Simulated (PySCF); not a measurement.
CH6SSiZn (SMILES C[S][Zn][SiH3]), singlet, geometry from GFN2-xTB (such geometries of metal compounds can be far from the true shape); HF/STO-3G, polarisability in PySCF.

The PySCF input:
```python
from pyscf import gto, scf
from pyscf.prop import polarizability

mol = gto.M(
    atom='''
Zn    0.317312    0.128480    0.161246
S    -0.267708   -0.589488   -1.999942
C    -2.037450   -0.984816   -1.740964
H    -2.146411   -1.774254   -1.001845
H    -2.408904   -1.332122   -2.700493
H    -2.585414   -0.095925   -1.439384
Si    0.811837    0.835264    2.421634
H     0.185699   -0.030301    3.425232
H     0.332145    2.190228    2.704844
H     2.245840    0.834986    2.716229
''',
    basis='sto-3g',
    charge=0,
    spin=0,
    verbose=4,
)

mf = scf.RHF(mol)
mf.kernel()
alpha = mf.Polarizability().polarizability()[2, 2]
print('alpha_zz =', alpha)
```

The log (banner, timings and long lists left out):

```
site-packages/pyscf/prop/efg/rhf.py:45: UserWarning: Module EFG is under testing
  warnings.warn('Module EFG is under testing')
site-packages/pyscf/prop/efg/dhf.py:30: UserWarning: Module EFG is under testing
  warnings.warn('Module EFG is under testing')
site-packages/pyscf/prop/zfs/uhf.py:40: UserWarning: Module ZFS is under testing
  warnings.warn('Module ZFS is under testing')
site-packages/pyscf/prop/gtensor/uhf.py:43: UserWarning: Module g-tensor is under testing
  warnings.warn('Module g-tensor is under testing')
site-packages/pyscf/prop/gtensor/uks.py:41: UserWarning: Module g-tensor is under testing
  warnings.warn('Module g-tensor is under testing')
site-packages/pyscf/prop/hfc/uks.py:35: UserWarning: Module HFC is under testing
  warnings.warn('Module HFC is under testing')
site-packages/pyscf/prop/magnetizability/rhf.py:39: UserWarning: Module magnetizability is under testing
  warnings.warn('Module magnetizability is under testing')
site-packages/pyscf/prop/magnetizability/uhf.py:37: UserWarning: Module magnetizability is under testing
  warnings.warn('Module magnetizability is under testing')
site-packages/pyscf/prop/magnetizability/rks.py:37: UserWarning: Module magnetizability is under testing
  warnings.warn('Module magnetizability is under testing')
site-packages/pyscf/prop/magnetizability/uks.py:39: UserWarning: Module magnetizability is under testing
  warnings.warn('Module magnetizability is under testing')
site-packages/pyscf/prop/polarizability/uhf.py:34: UserWarning: Module polarizability is under testing
  warnings.warn('Module polarizability is under testing')
site-packages/pyscf/prop/polarizability/rks.py:29: UserWarning: Module polarizability is under testing
  warnings.warn('Module polarizability is under testing')
site-packages/pyscf/prop/polarizability/uks.py:29: UserWarning: Module polarizability is under testing
  warnings.warn('Module polarizability is under testing')
PySCF version 2.14.0

[INPUT] verbose = 4
[INPUT] num. atoms = 10
[INPUT] num. electrons = 72
[INPUT] charge = 0
[INPUT] spin (= nelec alpha-beta = 2S) = 0
[INPUT] symmetry False subgroup None
[INPUT] Mole.unit = angstrom
[INPUT] Symbol           X                Y                Z      unit          X                Y                Z       unit  Magmom
[...]
nuclear repulsion = 365.159324191553
number of shells = 27
number of NR pGTOs = 141
number of NR cGTOs = 47
basis = sto-3g
ecp = {}

******** <class 'pyscf.scf.hf.RHF'> ********
method = RHF
initial guess = minao
damping factor = 0
level_shift factor = 0
DIIS = <class 'pyscf.scf.diis.CDIIS'>
diis_start_cycle = 1
diis_space = 8
diis_damp = 0
SCF conv_tol = 1e-09
SCF conv_tol_grad = None
SCF max_cycles = 50
direct_scf = True
direct_scf_tol = 1e-13
Set gradient conv threshold to 3.16228e-05
Initial guess from minao.
init E= -2474.2190855459
[...]
cycle= 1 E= -2476.32049188758  delta_E= -2.1  |g|= 0.678  |ddm|= 3.45
[...]
cycle= 2 E= -2463.42747289255  delta_E= 12.9  |g|= 7.89  |ddm|= 6.92
[...]
cycle= 3 E= -2470.86304516175  delta_E= -7.44  |g|= 3.38  |ddm|= 3.47
[...]
cycle= 4 E= -2476.74683709867  delta_E= -5.88  |g|= 0.323  |ddm|= 4.82
[...]
cycle= 5 E= -2476.81122360536  delta_E= -0.0644  |g|= 0.191  |ddm|= 0.593
[...]
cycle= 6 E= -2476.84018664651  delta_E= -0.029  |g|= 0.102  |ddm|= 0.524
[...]
cycle= 7 E= -2476.84814417562  delta_E= -0.00796  |g|= 0.0591  |ddm|= 0.264
[...]
cycle= 8 E= -2476.85474383695  delta_E= -0.0066  |g|= 0.0216  |ddm|= 0.438
[...]
cycle= 9 E= -2476.85653527873  delta_E= -0.00179  |g|= 0.0215  |ddm|= 0.176
[...]
cycle= 10 E= -2476.85747818894  delta_E= -0.000943  |g|= 0.021  |ddm|= 0.0939
[...]
cycle= 11 E= -2476.85841941364  delta_E= -0.000941  |g|= 0.021  |ddm|= 0.0934
[...]
cycle= 12 E= -2476.86273984068  delta_E= -0.00432  |g|= 0.0197  |ddm|= 0.444
[...]
cycle= 13 E= -2476.86974061838  delta_E= -0.007  |g|= 0.0155  |ddm|= 0.932
[...]
cycle= 14 E= -2476.86729241382  delta_E= 0.00245  |g|= 0.0199  |ddm|= 0.391
[...]
cycle= 15 E= -2476.87175087855  delta_E= -0.00446  |g|= 0.0114  |ddm|= 0.802
[...]
cycle= 16 E= -2476.87121096084  delta_E= 0.00054  |g|= 0.0253  |ddm|= 0.154
[...]
cycle= 17 E= -2476.87051745561  delta_E= 0.000694  |g|= 0.0371  |ddm|= 0.0905
[...]
cycle= 18 E= -2476.87055743141  delta_E= -4e-05  |g|= 0.0372  |ddm|= 0.00895
[...]
cycle= 19 E= -2476.86936074517  delta_E= 0.0012  |g|= 0.0522  |ddm|= 0.143
[...]
cycle= 20 E= -2476.87340375173  delta_E= -0.00404  |g|= 0.01  |ddm|= 0.699
[...]
cycle= 21 E= -2476.87437788595  delta_E= -0.000974  |g|= 0.012  |ddm|= 0.272
[...]
cycle= 22 E= -2476.87481045128  delta_E= -0.000433  |g|= 0.0103  |ddm|= 0.0947
[...]
cycle= 23 E= -2476.87439146092  delta_E= 0.000419  |g|= 0.0095  |ddm|= 0.123
[...]
cycle= 24 E= -2476.87427071676  delta_E= 0.000121  |g|= 0.00956  |ddm|= 0.0312
[...]
cycle= 25 E= -2476.87517161024  delta_E= -0.000901  |g|= 0.0104  |ddm|= 0.236
[...]
cycle= 26 E= -2476.87470282386  delta_E= 0.000469  |g|= 0.00995  |ddm|= 0.131
[...]
cycle= 27 E= -2476.87415804768  delta_E= 0.000545  |g|= 0.00932  |ddm|= 0.139
[...]
cycle= 28 E= -2476.87448701882  delta_E= -0.000329  |g|= 0.00912  |ddm|= 0.085
[...]
cycle= 29 E= -2476.87454244366  delta_E= -5.54e-05  |g|= 0.00908  |ddm|= 0.0131
[...]
cycle= 30 E= -2476.8745845254  delta_E= -4.21e-05  |g|= 0.00906  |ddm|= 0.00938
[...]
cycle= 31 E= -2476.87481402079  delta_E= -0.000229  |g|= 0.009  |ddm|= 0.0484
[...]
cycle= 32 E= -2476.87575931209  delta_E= -0.000945  |g|= 0.0095  |ddm|= 0.209
[...]
cycle= 33 E= -2476.87620868017  delta_E= -0.000449  |g|= 0.0102  |ddm|= 0.11
[...]
cycle= 34 E= -2476.87741853812  delta_E= -0.00121  |g|= 0.0163  |ddm|= 0.275
[...]
cycle= 35 E= -2476.87760503195  delta_E= -0.000186  |g|= 0.0169  |ddm|= 0.0406
[...]
cycle= 36 E= -2476.87578531342  delta_E= 0.00182  |g|= 0.009  |ddm|= 0.436
[...]
cycle= 37 E= -2476.87478695457  delta_E= 0.000998  |g|= 0.00865  |ddm|= 0.224
[...]
cycle= 38 E= -2476.874871374  delta_E= -8.44e-05  |g|= 0.00864  |ddm|= 0.0191
[...]
cycle= 39 E= -2476.87535432154  delta_E= -0.000483  |g|= 0.00872  |ddm|= 0.109
[...]
cycle= 40 E= -2476.8746661705  delta_E= 0.000688  |g|= 0.00865  |ddm|= 0.149
[...]
cycle= 41 E= -2476.8752178515  delta_E= -0.000552  |g|= 0.00955  |ddm|= 0.125
[...]
cycle= 42 E= -2476.86894682106  delta_E= 0.00627  |g|= 0.0476  |ddm|= 1.01
[...]
cycle= 43 E= -2476.87672816979  delta_E= -0.00778  |g|= 0.0169  |ddm|= 1.34
[...]
cycle= 44 E= -2476.87713327205  delta_E= -0.000405  |g|= 0.0184  |ddm|= 0.0898
[...]
cycle= 45 E= -2476.87794020171  delta_E= -0.000807  |g|= 0.0282  |ddm|= 0.238
[...]
cycle= 46 E= -2476.87571782693  delta_E= 0.00222  |g|= 0.0226  |ddm|= 0.488
[...]
cycle= 47 E= -2476.87522641319  delta_E= 0.000491  |g|= 0.0256  |ddm|= 0.0771
[...]
cycle= 48 E= -2476.87566979572  delta_E= -0.000443  |g|= 0.0292  |ddm|= 0.156
[...]
cycle= 49 E= -2476.87563788198  delta_E= 3.19e-05  |g|= 0.0298  |ddm|= 0.00605
[...]
cycle= 50 E= -2476.87391722462  delta_E= 0.00172  |g|= 0.0379  |ddm|= 0.327
SCF not converged.
SCF energy = -2476.87391722462
Isotropic polarizability 53.026409619
Polarizability anisotropy 32.5233185407
alpha_zz = 74.24642218416801
```

Convergence was not reached.
